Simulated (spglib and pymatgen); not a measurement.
## Li$_{3}$Cr$_{2}$FeO$_{6}$ in C2/m

Space group C2/m (No. 12); a = 12.968 Å, b = 2.972 Å, c = 5.949 Å, α = 90.00°, β = 103.35°, γ = 90.00°

| atom | site | symmetry | x | y | z |
|---|---|---|---|---|---|
| Li | 2a | 2/m | 0.0000 | 0.0000 | 0.0000 |
| Li | 4i | m | 0.3328 | 0.0000 | 0.6665 |
| Cr | 4i | m | 0.3330 | 0.0000 | 0.1662 |
| Fe | 2c | 2/m | 0.5000 | 0.5000 | 0.5000 |
| O | 4i | m | 0.1622 | 0.0000 | 0.5981 |
| O | 4i | m | 0.1728 | 0.0000 | 0.0688 |
| O | 4i | m | 0.4947 | 0.0000 | 0.2606 |

**Question.** What layers does a cut along (110) meet, and what is the surface unit cell?

**Answer.** Surface mesh 5.949 Å × 6.652 Å, angle 103.0°, area 38.56 Å². The stacking repeats (up to a lateral shift) every 2.893 Å. Layers (atoms within 0.1 Å grouped), per mesh:

| layer | height (Å) | atoms | formal charge | gap to next (Å) |
|---|---|---|---|---|
| 1 | 0.00 | Li Fe | +4 | 0.48 |
| 2 | 0.48 | O2 | -4 | 0.48 |
| 3 | 0.96 | Li Cr | +4 | 0.48 |
| 4 | 1.45 | O2 | -4 | 0.48 |
| 5 | 1.93 | Cr Li | +4 | 0.48 |
| 6 | 2.41 | O2 | -4 | 0.48 |

With formal charges Li +1, Cr +3, Fe +3, O -2: every repeat unit of whole layers carries a dipole, Tasker type III (polar); the ideal cut needs charge compensation.

The structure is the DFT-relaxed one (GGA, GGA+U or r2SCAN) of Materials Project entry mp-755051. By spglib and pymatgen, symprec 0.01 Å.
